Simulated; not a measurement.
diethyl selenide (C4H10Se), singlet, at a GFN2-xTB geometry; R2SCAN/STO-3G.

The input:
Input for the program:
```yaml
crystal:
  periodic: [false, false, false]
  atoms:
    - {symbol: C, position_ang: [2.62892039, 0.23995088, -0.51478422]}
    - {symbol: C, position_ang: [1.16401912, 0.57806850, -0.70732806]}
    - {symbol: Se, position_ang: [0.02879009, -0.45852966, 0.54022977]}
    - {symbol: C, position_ang: [-1.64661099, 0.55551763, 0.29044847]}
    - {symbol: C, position_ang: [-2.27190143, 0.36080923, -1.07626607]}
    - {symbol: H, position_ang: [2.94412614, 0.47055598, 0.50108124]}
    - {symbol: H, position_ang: [2.80360625, -0.81927688, -0.69543420]}
    - {symbol: H, position_ang: [3.23817379, 0.81636807, -1.20901691]}
    - {symbol: H, position_ang: [0.96930729, 1.63217152, -0.50031535]}
    - {symbol: H, position_ang: [0.83921483, 0.34076194, -1.72181483]}
    - {symbol: H, position_ang: [-1.40987483, 1.60456133, 0.47919061]}
    - {symbol: H, position_ang: [-2.30937647, 0.19595360, 1.07908233]}
    - {symbol: H, position_ang: [-2.46853572, -0.69337127, -1.25921341]}
    - {symbol: H, position_ang: [-1.61788681, 0.73245917, -1.86215767]}
    - {symbol: H, position_ang: [-3.21417997, 0.90374736, -1.13163449]}
basis:
  gaussian:
    orbitals: STO-3G
hamiltonian:
  xc: r2scan
accuracy: high
```

What the program printed (banner, timings and long lists left out):

```
Functional definition: r2SCAN
911 factors; integrals over basis functions are off by at most 3.5e-9 eV
mean field evaluation 1: about -68884.1123 eV, gradient 7.4e0 eV
mean field evaluation 2: about -68883.9969 eV, gradient 9.5e0 eV
mean field evaluation 4: about -68884.2890 eV, gradient 3.9e-1 eV
mean field evaluation 8: about -68884.1412 eV, gradient 3.8e-3 eV
mean field evaluation 16: about -68884.1412 eV, gradient 2.0e-7 eV
mean field -68884.14123097 eV, -2531.4454988901 hartree, gradient 1.6e-8 eV, S^2 0.000000; 0 other end points of the search recorded, 0 dependent functions left out
reference -68884.14123155 eV, -2531.4454989117 hartree; 34, 34 occupied and 14, 14 virtual orbitals, 911 factors
Total energy: -68884.14123155 eV, -2531.4454989117 hartree
```
